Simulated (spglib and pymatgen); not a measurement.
# Ta3(InSe3)2 structure problem

A powder of Ta₃(InSe₃)₂ is hexagonal.

Simulated powder pattern, Cu Kα, λ = 1.54184 Å (kinematic, ideal powder, no thermal factors, no anomalous dispersion; the 18 strongest lines at most, above 1 %, up to 2θ = 90°):

```csv
2θ (°),I/Imax (%)
3.41,44
6.82,12
10.23,70
20.55,11
29.52,39
31.32,10
36.24,100
41.80,7.9
43.36,24
52.00,20
52.37,27
53.51,7.7
65.34,18
69.14,11
76.92,6.3
77.70,6.8
87.82,8.8
88.41,16
```

Q: What lattice and cell parameters give these lines?

A: Centring P, a = 3.4944 Å, b = 3.4944 Å, c = 25.9336 Å, α = 90.00°, β = 90.00°, γ = 120.00°. Lines: 3.41° (0001), 6.82° (0002), 10.23° (0003), 20.55° (0006), 29.52° (1 0 -1 0), 31.32° (1 0 -1 3), 36.24° (1 0 -1 6), 41.80° (0 0 0 12), 43.36° (1 0 -1 9), 52.00° (1 0 -1 12), 52.37° (1 1 -2 0), 53.51° (1 1 -2 3), 65.34° (2 0 -2 6), 69.14° (1 1 -2 12), 76.92° (2 0 -2 12), 77.70° (1 1 -2 15), 87.82° (1 1 -2 18), 88.41° (2 1 -3 6). The structure behind the pattern has space group P-6m2 (No. 187); the lines alone need not fix it.

The structure is the DFT-relaxed one (GGA, GGA+U or r2SCAN) of Materials Project entry mp-1218192. (spglib and pymatgen; tolerance 0.01 Å.)
